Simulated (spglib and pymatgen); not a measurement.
The cell below is in an arbitrary setting: basis, origin, orientation and order of atoms are not standard.

```
CELL_PARAMETERS angstrom
      7.37384     0.00000     0.00000
     -3.68692     6.38593    -5.89543
      3.68692     6.38593     0.00000
ATOMIC_POSITIONS crystal
  La 0.22534 0.30686 0.81742
  La 0.05868 0.80686 0.65075
  Tb 0.55433 0.80686 0.65944
  Tb 0.72969 0.30686 0.32176
  Tb 0.72969 0.30686 0.80872
  Tb 0.55433 0.80686 0.14640
  Tb 0.21665 0.30686 0.32176
  Tb 0.06737 0.80686 0.14640
```

Question: Determine the space group and list the independent atoms.

Answer: Hexagonal, point group 6/mmm, Pearson symbol hP8; the primitive cell holds 8 atoms. Sites, in one of the equivalent choices of origin:

Space group P6₃/mmc (No. 194); a = b = 7.3738 Å, c = 5.8954 Å, α = β = 90.00°, γ = 120.00°

```
atom  site  symmetry       x       y       z
----  ----  --------  ------  ------  ------
La      2d      -6m2  0.6667  0.3333  0.2500
Tb      6h       mm2  0.1623  0.3246  0.2500
```

Coordinates from mp-972257 of the Materials Project (computed, not measured). (spglib and pymatgen; tolerance 0.01 Å.)
